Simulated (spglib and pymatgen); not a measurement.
```cif
data_O28Ta4Tb12
_chemical_formula_sum 'Tb12 Ta4 O28'
_space_group_name_H-M_alt 'C2221'
_space_group_IT_number 20
_space_group_name_Hall 'C 2c 2'
_cell_length_a 7.52633
_cell_length_b 10.52645
_cell_length_c 7.45982
_cell_angle_alpha 90.000
_cell_angle_beta 90.000
_cell_angle_gamma 90.000
loop_
_space_group_symop_operation_xyz
  'x, y, z'
  '-x, -y, z+1/2'
  'x, -y, -z'
  '-x, y, -z+1/2'
  'x+1/2, y+1/2, z'
  '-x+1/2, -y+1/2, z+1/2'
  'x+1/2, -y+1/2, -z'
  '-x+1/2, y+1/2, -z+1/2'
loop_
_atom_site_label
_atom_site_type_symbol
_atom_site_symmetry_multiplicity
_atom_site_Wyckoff_symbol
_atom_site_fract_x
_atom_site_fract_y
_atom_site_fract_z
_atom_site_occupancy
Tb1 Tb 8 c 0.26740 0.26770 0.24210 1
Tb2 Tb 4 a 0.46720 0.00000 0.00000 1
Ta1 Ta 4 a 0.99810 0.00000 0.00000 1
O1 O 4 b 0.00000 0.06670 0.75000 1
O2 O 4 b 0.00000 0.63880 0.25000 1
O3 O 8 c 0.18040 0.12810 0.45760 1
O4 O 4 b 0.00000 0.37110 0.25000 1
O5 O 8 c 0.20440 0.12250 0.02470 1
```

Do the factor-group analysis of the Γ-point phonons.

Point group 222, 22 atoms in the primitive cell, 66 modes. Γ = 14A + 19B1 + 16B2 + 17B3. Acoustic: B1 + B2 + B3. IR active: 18B1 + 15B2 + 16B3. Raman active: 14A + 18B1 + 15B2 + 16B3. Silent: none. (Labels as in phonopy's character tables, standard setting.)

The structure is the DFT-relaxed one (GGA, GGA+U or r2SCAN) of Materials Project entry mp-1101314. (spglib and pymatgen; tolerance 0.01 Å.)
